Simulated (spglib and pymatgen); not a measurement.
## LiEr(WO₄)₂: one structure

```cif
data_Er2Li2O16W4
_chemical_formula_sum 'Li2 Er2 W4 O16'
_space_group_name_H-M_alt 'P2/c'
_space_group_IT_number 13
_space_group_name_Hall '-P 2yc'
_cell_length_a 5.08837
_cell_length_b 5.88904
_cell_length_c 10.95745
_cell_angle_alpha 90.000
_cell_angle_beta 113.530
_cell_angle_gamma 90.000
loop_
_atom_site_label
_atom_site_type_symbol
_atom_site_symmetry_multiplicity
_atom_site_Wyckoff_symbol
_atom_site_fract_x
_atom_site_fract_y
_atom_site_fract_z
_atom_site_occupancy
Li1 Li 2 f 0.50000 0.24706 0.25000 1
Er1 Er 2 e 0.00000 0.68524 0.25000 1
W1 W 4 g 0.23559 0.17681 0.48609 1
O1 O 4 g 0.21101 0.62765 0.10992 1
O2 O 4 g 0.27043 0.37264 0.36404 1
O3 O 4 g 0.14997 0.08483 0.11233 1
O4 O 4 g 0.64985 0.10997 0.59759 1
```

Task: Which lines does a powder of this crystal give with Co Kα radiation (λ = 1.79026 Å)?

Result: Simulated powder pattern, Co Kα, λ = 1.79026 Å (kinematic, ideal powder, no thermal factors, no anomalous dispersion; the 30 strongest lines at most, above 1 %, up to 2θ = 90°):

| 2θ (°) | I/Imax (%) | hkl |
|---|---|---|
| 17.49 | 11 | (010) |
| 20.30 | 19 | (011) |
| 20.53 | 29 | (002) |
| 22.12 | 22 | (100) |
| 23.44 | 19 | (-1 0 2) |
| 26.93 | 25 | (-1 1 1) |
| 27.09 | 40 | (012) |
| 33.18 | 100 | (111) |
| 35.00 | 85 | (-1 1 3) |
| 35.40 | 19 | (020) |
| 35.82 | 17 | (013) |
| 41.15 | 31 | (-1 2 1) |
| 41.31 | 26 | (-2 0 2) |
| 41.76 | 19 | (004) |
| 47.11 | 12 | (-1 2 3) |
| 55.50 | 14 | (-2 2 2) |
| 55.87 | 12 | (024) |
| 57.81 | 17 | (202) |
| 58.63 | 25 | (032)+(220) |
| 58.89 | 15 | (123) |
| 61.24 | 17 | (-1 2 5) |
| 62.52 | 12 | (-2 0 6) |
| 69.07 | 15 | (-3 1 1) |
| 69.71 | 11 | (115) |
| 72.32 | 11 | (-3 1 5) |
| 72.95 | 10 | (-1 1 7) |
| 73.16 | 11 | (230) |
| 75.21 | 11 | (-3 2 3) |
| 75.29 | 13 | (-2 3 4) |
| 78.55 | 11 | (-1 4 1) |

Structure: Materials Project mp-1192111, relaxed with DFT. (spglib and pymatgen; tolerance 0.01 Å.)
